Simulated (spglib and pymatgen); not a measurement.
**KTbS₂ in R-3m**

Space group R-3m, hexagonal axes (No. 166); a = b = 4.0576 Å, c = 21.9270 Å, α = β = 90.00°, γ = 120.00°

```
atom  site  symmetry       x       y       z
----  ----  --------  ------  ------  ------
K       3b       -3m  0.0000  0.0000  0.5000
Tb      3a       -3m  0.0000  0.0000  0.0000
S       6c        3m  0.0000  0.0000  0.2656
```

All K atoms are moved by 0.15 Å along [001], the rest is kept.

Task: Give the symmetry of the changed crystal and its independent sites.

Result: Trigonal, point group 3m (order 6, from 12), Pearson symbol hR4. (No energy is implied.) Sites in one of the equivalent settings:

Space group R3m, hexagonal axes (No. 160); a = b = 4.058 Å, c = 21.927 Å, α = β = 90.00°, γ = 120.00°

```
atom  site  symmetry       x       y       z
----  ----  --------  ------  ------  ------
K       3a        3m  0.0000  0.0000  0.5068
Tb      3a        3m  0.0000  0.0000  0.0000
S       3a        3m  0.0000  0.0000  0.7344
S       3a        3m  0.0000  0.0000  0.2656
```

Structure: Materials Project mp-999129, relaxed with DFT. Worked out with spglib and pymatgen to 0.01 Å.
